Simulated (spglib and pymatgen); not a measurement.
```cif
data_O16P4Tl4
_chemical_formula_sum 'Tl4 P4 O16'
_space_group_name_H-M_alt 'P21/c'
_space_group_IT_number 14
_space_group_name_Hall '-P 2ybc'
_cell_length_a 4.67138
_cell_length_b 4.56882
_cell_length_c 14.59568
_cell_angle_alpha 90.000
_cell_angle_beta 90.192
_cell_angle_gamma 90.000
loop_
_atom_site_label
_atom_site_type_symbol
_atom_site_symmetry_multiplicity
_atom_site_Wyckoff_symbol
_atom_site_fract_x
_atom_site_fract_y
_atom_site_fract_z
_atom_site_occupancy
Tl1 Tl 4 e 0.26306 0.01473 0.13681 1
P1 P 4 e 0.24404 0.01759 0.37617 1
O1 O 4 e 0.42534 0.22607 0.43782 1
O2 O 4 e 0.04939 0.20083 0.31007 1
O3 O 4 e 0.55340 0.34967 0.19165 1
O4 O 4 e 0.06625 0.79714 0.43300 1
```

Problem. Compute the powder pattern for Cu Kα radiation (λ = 1.54184 Å).

Solution. Simulated powder pattern, Cu Kα, λ = 1.54184 Å (kinematic, ideal powder, no thermal factors, no anomalous dispersion; the 30 strongest lines at most, above 1 %, up to 2θ = 90°):

| 2θ (°) | d (Å) | I/Imax (%) | hkl |
|---|---|---|---|
| 20.37 | 4.360 | 51 | (011) |
| 22.57 | 3.940 | 50 | (-1 0 2) |
| 22.63 | 3.928 | 47 | (102) |
| 24.39 | 3.649 | 96 | (004) |
| 26.77 | 3.330 | 56 | (013) |
| 27.98 | 3.189 | 77 | (-1 1 1) |
| 28.01 | 3.186 | 100 | (111) |
| 32.99 | 2.715 | 35 | (-1 1 3) |
| 33.07 | 2.709 | 25 | (113) |
| 38.55 | 2.336 | 20 | (200) |
| 39.45 | 2.284 | 18 | (020) |
| 41.44 | 2.179 | 35 | (-1 1 5) |
| 41.54 | 2.174 | 45 | (115) |
| 41.81 | 2.161 | 15 | (-1 0 6) |
| 41.93 | 2.155 | 12 | (106) |
| 43.96 | 2.060 | 17 | (-2 1 1) |
| 45.92 | 1.976 | 26 | (-1 2 2) |
| 45.96 | 1.975 | 21 | (122) |
| 46.07 | 1.970 | 19 | (-2 0 4) |
| 46.22 | 1.964 | 16 | (204) |
| 46.93 | 1.936 | 33 | (024) |
| 47.49 | 1.914 | 13 | (-2 1 3) |
| 47.60 | 1.910 | 19 | (213) |
| 47.96 | 1.897 | 23 | (017) |
| 56.33 | 1.633 | 25 | (220) |
| 62.22 | 1.492 | 14 | (-2 2 4) |
| 62.35 | 1.489 | 13 | (224) |
| 64.04 | 1.454 | 12 | (-1 1 9) |
| 64.18 | 1.451 | 13 | (119) |
| 65.47 | 1.426 | 13 | (028) |

Coordinates from mp-734337 of the Materials Project (computed, not measured). Analysis: spglib and pymatgen, 0.01 Å.
